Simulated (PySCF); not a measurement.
Gas-phase reaction: GaCl + HCl → GaH + 2 Cl

Energies from PySCF (xtb for GFN2), thermal terms from the rigid-rotor harmonic-oscillator model, ideal gas at 1 bar. † marks an energy on the PBE0/def2-TZVP geometry and frequencies; other levels use their own. MP2 freezes the core. 6-31G* has spherical d functions here. Open shells (unrestricted): Cl (multiplicity 2); the rest are closed-shell singlets. GFN2 has no spin-polarisation term. Spin-orbit splitting is ignored; it lowers the true energy and changes the entropy of Cl. B3LYP is the form with VWN-RPA correlation. Ga: all electrons, no relativistic terms. GaH: computed as isolated molecules; such fragments, hydroxides, amides, oligomers or adducts are transient or little studied in the gas. MP2 isn't extrapolated to the basis-set limit.

```
level             ΔH°(298 K), kJ
----------------  --------------
B3LYP/def2-TZVP†               …
GFN2-xTB                       …
HF/6-31G*                    433
MP2/def2-SVP†                589
MP2/def2-TZVPP†                …
PBE/def2-SVP                 630
PBE/def2-TZVP†               635
PBE0/def2-SVP†                 …
PBE0/def2-TZVP               620
```

Task: Complete the blanks.

Result: 
- B3LYP/def2-TZVP†, ΔH°(298 K), kJ: 598
- GFN2-xTB, ΔH°(298 K), kJ: 617
- MP2/def2-TZVPP†, ΔH°(298 K), kJ: 637
- PBE0/def2-SVP†, ΔH°(298 K), kJ: 613
